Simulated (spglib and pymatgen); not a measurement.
```cif
data_Bi4Cl24Cu4Rb8
_chemical_formula_sum 'Rb8 Cu4 Bi4 Cl24'
_space_group_name_H-M_alt 'Fm-3m'
_space_group_IT_number 225
_space_group_name_Hall '-F 4 2 3'
_cell_length_a 10.50736
_cell_length_b 10.50736
_cell_length_c 10.50736
_cell_angle_alpha 90.000
_cell_angle_beta 90.000
_cell_angle_gamma 90.000
loop_
_atom_site_label
_atom_site_type_symbol
_atom_site_symmetry_multiplicity
_atom_site_Wyckoff_symbol
_atom_site_fract_x
_atom_site_fract_y
_atom_site_fract_z
_atom_site_occupancy
Rb1 Rb 8 c 0.25000 0.25000 0.25000 1
Cu1 Cu 4 b 0.50000 0.50000 0.50000 1
Bi1 Bi 4 a 0.00000 0.00000 0.00000 1
Cl1 Cl 24 e 0.00000 0.00000 0.26039 1
```

Problem. Compute the powder pattern for neutron radiation (λ = 1.5401 Å).

Solution. Simulated powder pattern, neutron, λ = 1.5401 Å (kinematic, ideal powder, no thermal factors, coherent scattering alone; the 30 strongest lines at most, above 1 %, up to 2θ = 90°):

```json
[
 {"2θ (°)": "16.86", "d (Å)": "5.254", "I/Imax (%)": "22", "hkl": "(200)"},
 {"2θ (°)": "23.93", "d (Å)": "3.715", "I/Imax (%)": "6.7", "hkl": "(220)"},
 {"2θ (°)": "29.41", "d (Å)": "3.033", "I/Imax (%)": "67", "hkl": "(222)"},
 {"2θ (°)": "34.09", "d (Å)": "2.627", "I/Imax (%)": "97", "hkl": "(400)"},
 {"2θ (°)": "37.26", "d (Å)": "2.411", "I/Imax (%)": "2.1", "hkl": "(331)"},
 {"2θ (°)": "38.26", "d (Å)": "2.350", "I/Imax (%)": "18", "hkl": "(420)"},
 {"2θ (°)": "42.08", "d (Å)": "2.145", "I/Imax (%)": "4.2", "hkl": "(422)"},
 {"2θ (°)": "44.77", "d (Å)": "2.022", "I/Imax (%)": "3.4", "hkl": "(511)+(333)"},
 {"2θ (°)": "48.98", "d (Å)": "1.857", "I/Imax (%)": "100", "hkl": "(440)"},
 {"2θ (°)": "52.17", "d (Å)": "1.751", "I/Imax (%)": "13", "hkl": "(442)+(600)"},
 {"2θ (°)": "55.23", "d (Å)": "1.661", "I/Imax (%)": "3.6", "hkl": "(620)"},
 {"2θ (°)": "58.17", "d (Å)": "1.584", "I/Imax (%)": "58", "hkl": "(622)"},
 {"2θ (°)": "61.03", "d (Å)": "1.517", "I/Imax (%)": "46", "hkl": "(444)"},
 {"2θ (°)": "63.12", "d (Å)": "1.471", "I/Imax (%)": "3.7", "hkl": "(551)+(711)"},
 {"2θ (°)": "63.81", "d (Å)": "1.457", "I/Imax (%)": "8.5", "hkl": "(640)"},
 {"2θ (°)": "66.52", "d (Å)": "1.404", "I/Imax (%)": "5.0", "hkl": "(642)"},
 {"2θ (°)": "68.52", "d (Å)": "1.368", "I/Imax (%)": "5.3", "hkl": "(731)+(553)"},
 {"2θ (°)": "71.79", "d (Å)": "1.313", "I/Imax (%)": "27", "hkl": "(800)"},
 {"2θ (°)": "73.72", "d (Å)": "1.284", "I/Imax (%)": "4.1", "hkl": "(733)"},
 {"2θ (°)": "74.36", "d (Å)": "1.274", "I/Imax (%)": "12", "hkl": "(644)+(820)"},
 {"2θ (°)": "76.90", "d (Å)": "1.238", "I/Imax (%)": "2.5", "hkl": "(660)+(822)"},
 {"2θ (°)": "78.79", "d (Å)": "1.213", "I/Imax (%)": "1.5", "hkl": "(555)+(751)"},
 {"2θ (°)": "79.42", "d (Å)": "1.205", "I/Imax (%)": "36", "hkl": "(662)"},
 {"2θ (°)": "81.91", "d (Å)": "1.175", "I/Imax (%)": "92", "hkl": "(840)"},
 {"2θ (°)": "83.78", "d (Å)": "1.153", "I/Imax (%)": "3.1", "hkl": "(911)+(753)"},
 {"2θ (°)": "84.39", "d (Å)": "1.146", "I/Imax (%)": "8.3", "hkl": "(842)"},
 {"2θ (°)": "86.86", "d (Å)": "1.120", "I/Imax (%)": "2.2", "hkl": "(664)"},
 {"2θ (°)": "88.71", "d (Å)": "1.101", "I/Imax (%)": "1.3", "hkl": "(931)"}
]
```

Coordinates from mp-1110690 of the Materials Project (computed, not measured). (spglib and pymatgen; tolerance 0.01 Å.)
